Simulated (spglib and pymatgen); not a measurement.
The cell below is in an arbitrary setting: basis, origin, orientation and order of atoms are not standard.

```cif
data_Ba6Ho2O18Ru4
_chemical_formula_sum 'Ba6 Ho2 O18 Ru4'
_space_group_name_H-M_alt 'P 1'
_space_group_IT_number 1
_cell_length_a 14.57558
_cell_length_b 10.31410
_cell_length_c 15.74509
_cell_angle_alpha 109.119
_cell_angle_beta 22.222
_cell_angle_gamma 90.000
loop_
_space_group_symop_operation_xyz
  'x, y, z'
loop_
_atom_site_label
_atom_site_type_symbol
_atom_site_fract_x
_atom_site_fract_y
_atom_site_fract_z
_atom_site_occupancy
Ba1 Ba 0.96433 0.23311 0.80774 1
Ba2 Ba 0.62062 0.56644 0.80774 1
Ba3 Ba 0.12062 0.89978 0.80774 1
Ba4 Ba 0.30804 0.56644 0.80774 1
Ba5 Ba 0.80804 0.89978 0.80774 1
Ba6 Ba 0.46433 0.23311 0.80774 1
Ho1 Ho 0.71433 0.23311 0.80774 1
Ho2 Ho 0.21433 0.23311 0.80774 1
O1 O 0.62680 0.05716 0.80774 1
O2 O 0.80186 0.40906 0.80774 1
O3 O 0.77401 0.58501 0.33559 1
O4 O 0.99528 0.21248 0.27680 1
O5 O 0.49528 0.72280 0.27680 1
O6 O 0.09895 0.58501 0.33559 1
O7 O 0.82971 0.05716 0.27989 1
O8 O 0.30186 0.05716 0.80774 1
O9 O 0.15465 0.05716 0.27989 1
O10 O 0.93339 0.74343 0.33869 1
O11 O 0.96433 0.72280 0.80774 1
O12 O 0.12680 0.40906 0.80774 1
O13 O 0.43339 0.25374 0.33869 1
O14 O 0.32971 0.88121 0.27989 1
O15 O 0.27401 0.40906 0.33559 1
O16 O 0.46433 0.74343 0.80774 1
O17 O 0.59895 0.40906 0.33559 1
O18 O 0.65465 0.88121 0.27989 1
Ru1 Ru 0.55054 0.89978 0.80774 1
Ru2 Ru 0.37812 0.89978 0.80774 1
Ru3 Ru 0.05054 0.56644 0.80774 1
Ru4 Ru 0.87812 0.56644 0.80774 1
```

**Question.** What is the symmetry of this crystal? Give space group, standard cell and sites.

**Answer.** Hexagonal, point group 6/mmm, Pearson symbol hP30; the primitive cell holds 30 atoms. Sites, in one of the equivalent choices of origin:

Space group P6₃/mmc (No. 194); a = 5.955 Å, b = 5.955 Å, c = 14.576 Å, α = 90.00°, β = 90.00°, γ = 120.00°

| atom | site | symmetry | x | y | z |
|---|---|---|---|---|---|
| Ba | 4f | 3m. | 0.3333 | 0.6667 | 0.0937 |
| Ba | 2b | -6m2 | 0.0000 | 0.0000 | 0.2500 |
| Ho | 2a | -3m. | 0.0000 | 0.0000 | 0.0000 |
| Ru | 4f | 3m. | 0.6667 | 0.3333 | 0.1638 |
| O | 12k | .m. | 0.3519 | 0.1759 | 0.0875 |
| O | 6h | mm2 | 0.5103 | 0.0206 | 0.2500 |

The structure is the DFT-relaxed one (GGA, GGA+U or r2SCAN) of Materials Project entry mp-1214536. (spglib and pymatgen; tolerance 0.01 Å.)
